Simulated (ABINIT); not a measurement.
Worked example: self-consistent single point of MgH₂ (P1, 6 atoms in the cell) in ABINIT.

Level of theory: PBE, norm-conserving pseudopotentials (PseudoDojo nc-sr-05 PBE standard) (plane waves; ABINIT).

The change in words: atoms moved at random. Reference geometry:
```
CELL_PARAMETERS angstrom
      4.52000     0.00000     0.00000
      0.00000     4.52000     0.00000
      0.00000     0.00000     3.02000
ATOMIC_POSITIONS crystal
  Mg 0.00000 0.00000 0.00000
  Mg 0.50000 0.50000 0.50000
  H  0.30400 0.30400 0.00000
  H  0.80400 0.19600 0.50000
  H  0.19600 0.80400 0.50000
  H  0.69600 0.69600 0.00000
```

Reference input (self-consistent single point, DFT, PBE, plane waves, norm-conserving pseudopotentials (PseudoDojo nc-sr-05 PBE standard)): pseudos = [Mg.upf, H.upf]; ecut = 42 Ha; ixc = 11; occopt = 3; tsmear = 0.01 eV; ngkpt = 5 5 7; nshiftk = 1; shiftk = 0 0 0; potentials = PseudoDojo nc-sr-05 PBE standard; nband = 17; kptopt = 1; nstep = 50. This run's input differs from it in these lines:

```diff
@@ -13,8 +13,8 @@
 xcart
-         0.0000000000    0.0000000000    0.0000000000
-         2.2600000000    2.2600000000    1.5100000000
-         1.3740800000    1.3740800000    0.0000000000
-         3.6340800000    0.8859200000    1.5100000000
-         0.8859200000    3.6340800000    1.5100000000
-         3.1459200000    3.1459200000    0.0000000000
+         4.4812952400    4.4211566400    0.0015794600
+         2.3019772400    2.2271260400    1.5361834000
+         1.4358051200    1.3745455600    0.0328998800
+         3.5930836000    0.9512159200    1.5024771800
+         0.9043887200    3.6423877600    1.4908260200
+         3.1034500800    3.2035680800    2.9860310400
       Angstrom
```

Output, abridged:

```
--- !BeginCycle
solver: {iscf: 7, nstep: 50, nline: 4, wfoptalg: 0, }
tolerances: {tolvrs: 1.00E-12, }
...

     iter   Etot(hartree)      deltaE(h)  residm     vres2
 ETOT  1  -121.10278493774    -1.211E+02 1.873E-01 1.039E+02
 ETOT  2  -121.16101875344    -5.823E-02 5.332E-03 1.780E+00
 ETOT  3  -121.16117795204    -1.592E-04 5.259E-04 1.345E-01
 ETOT  4  -121.16118561301    -7.661E-06 2.376E-04 1.991E-02
 ETOT  5  -121.16118745655    -1.844E-06 1.321E-04 1.224E-03
   [... 3 lines left out ...]
 ETOT  9  -121.16118758212    -2.217E-12 1.763E-05 1.380E-09
 ETOT 10  -121.16118758212    -3.268E-13 1.392E-05 1.175E-10
 ETOT 11  -121.16118758212     1.492E-12 4.997E-06 2.470E-12
 ETOT 12  -121.16118758212    -4.903E-12 3.892E-06 2.848E-14
 At SCF step   12       vres2   =  2.85E-14 < tolvrs=  1.00E-12 =>converged.

 Cartesian components of stress tensor (hartree/bohr^3)
  sigma(1 1)= -2.93920753E-05  sigma(3 2)= -6.54011453E-06
  sigma(2 2)= -1.16845124E-05  sigma(3 1)= -7.74360316E-06
  sigma(3 3)=  9.47917965E-06  sigma(2 1)=  1.22295838E-06

 ----iterations are completed or convergence reached----

 reduced coordinates (array xred) for    6 atoms
       0.991437000000      0.978132000000      0.000523000000
       0.509287000000      0.492727000000      0.508670000000
       0.317656000000      0.304103000000      0.010894000000
       0.794930000000      0.210446000000      0.497509000000
       0.200086000000      0.805838000000      0.493651000000
       0.686604000000      0.708754000000      0.988752000000
 cartesian forces (eV/Angstrom) at end:
   [... lines left out ...]
 Fermi (or HOMO) energy (hartree) =   0.14752   Average Vxc (hartree)=  -0.31470
   [... lines left out ...]
total_energy        : -1.21161187582122E+02
total_energy_eV     : -3.29696358423059E+03
band_energy         : -2.89037259405181E+01
...

-Cartesian components of stress tensor (GPa)         [Pressure=  3.0988E-01 GPa]
- sigma(1 1)= -8.64744565E-01  sigma(3 2)= -1.92416780E-01
- sigma(2 2)= -3.43770166E-01  sigma(3 1)= -2.27824632E-01
- sigma(3 3)=  2.78887047E-01  sigma(2 1)=  3.59806716E-02

 Calculation completed.
```

The run converged in 12 iterations. Against the reference run the free energy goes up by 15.9 meV/atom, the pressure goes from -0.16 to 0.31 GPa, the largest force goes from 0.015 to 0.735 eV/Å and the gap on the mesh goes from 3.925 to 3.795 eV.

The starting cell has typed, rounded lattice constants, without a prior relaxation at this level. For this run, on top of that: atoms moved at random.

Cost on one core of a shared machine: roughly 4 min.
